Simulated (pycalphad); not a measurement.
Computed with pycalphad from the COST 507 light-alloy database (1999), at 1 atm. The database dates from 1999; later assessments differ in places, in temperatures and in the compounds included. Diffusion is slow at the low end, where real alloys seldom reach equilibrium.

Molar enthalpy of Ni-0.21Cu (at.%) in equilibrium (SER reference):

| T (K) | H (kJ/mol) | phases |
|---|---|---|
| 1900 | 72.34 | LIQUID |
| 1800 | 68.04 | LIQUID |
| 1750 | 65.88 | LIQUID |
| 1700 | 46.37 | FCC_A1 |
| 1650 | 44.46 | FCC_A1 |
| 1600 | 42.56 | FCC_A1 |
| 1500 | 38.85 | FCC_A1 |
| 1400 | 35.23 | FCC_A1 |
| 1300 | 31.71 | FCC_A1 |
| 1200 | 28.28 | FCC_A1 |
| 1100 | 24.95 | FCC_A1 |
| 1000 | 21.70 | FCC_A1 |
| 900 | 18.53 | FCC_A1 |
| 800 | 15.43 | FCC_A1 |
| 700 | 12.35 | FCC_A1 |
| 600 | 9.01 | FCC_A1 |
| 500 | 5.67 | FCC_A1 |

Cooling from 1750 K to 1700 K, across the freezing range, releases 19.5 kJ/mol, or 332 J/g. The slope is 43 J/(mol K) in the liquid and 38 J/(mol K) just below the solidus, where it includes any heat of precipitation. Liquidus 1728 K, solidus 1727 K. Changes were sought between steps of 50 K, so a narrower field can be missed.

FCC_A1 is fcc.
